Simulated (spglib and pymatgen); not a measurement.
**BH₃O₃: one structure**

A powder of BH3O3 is trigonal.

Simulated powder pattern, Cu Kα, λ = 1.54184 Å (kinematic, ideal powder, no thermal factors, no anomalous dispersion; the 18 strongest lines at most, above 1 %, up to 2θ = 90°):

| 2θ (°) | I/Imax (%) |
|---|---|
| 14.84 | 53 |
| 17.85 | 20 |
| 24.83 | 12 |
| 29.89 | 100 |
| 31.59 | 31 |
| 33.53 | 11 |
| 36.15 | 22 |
| 39.96 | 4.9 |
| 41.26 | 29 |
| 44.98 | 21 |
| 50.69 | 3.9 |
| 50.94 | 4.7 |
| 56.52 | 4.6 |
| 57.99 | 7.5 |
| 59.52 | 3.3 |
| 60.19 | 3.5 |
| 62.10 | 6.2 |
| 66.61 | 4.1 |

Question: What lattice and cell parameters give these lines?

Answer: Centring P, a = b = 6.893 Å, c = 8.968 Å, α = β = 90.00°, γ = 120.00°. Lines: 14.84° (1 0 -1 0), 17.85° (1 0 -1 1)+(0 1 -1 1), 24.83° (0 1 -1 2)+(1 0 -1 2), 29.89° (0003), 31.59° (2 0 -2 1)+(0 2 -2 1), 33.53° (0 1 -1 3)+(1 0 -1 3), 36.15° (0 2 -2 2)+(2 0 -2 2), 39.96° (1 2 -3 0)+(2 1 -3 0), 41.26° (2 1 -3 1)+(3 -1 -2 1), 44.98° (3 -2 -1 2)+(1 2 -3 2), 50.69° (1 2 -3 3)+(3 -1 -2 3), 50.94° (2 0 -2 4)+(0 2 -2 4), 56.52° (3 1 -4 1)+(4 -3 -1 1), 57.99° (2 1 -3 4)+(3 -1 -2 4), 59.52° (4 -3 -1 2)+(3 1 -4 2), 60.19° (0 2 -2 5)+(2 0 -2 5), 62.10° (0006), 66.61° (3 -2 -1 5)+(1 2 -3 5). The structure behind the pattern has space group P3₂ (No. 145); the lines alone need not fix it.

Coordinates from mp-759069 of the Materials Project (computed, not measured). Worked out with spglib and pymatgen to 0.01 Å.
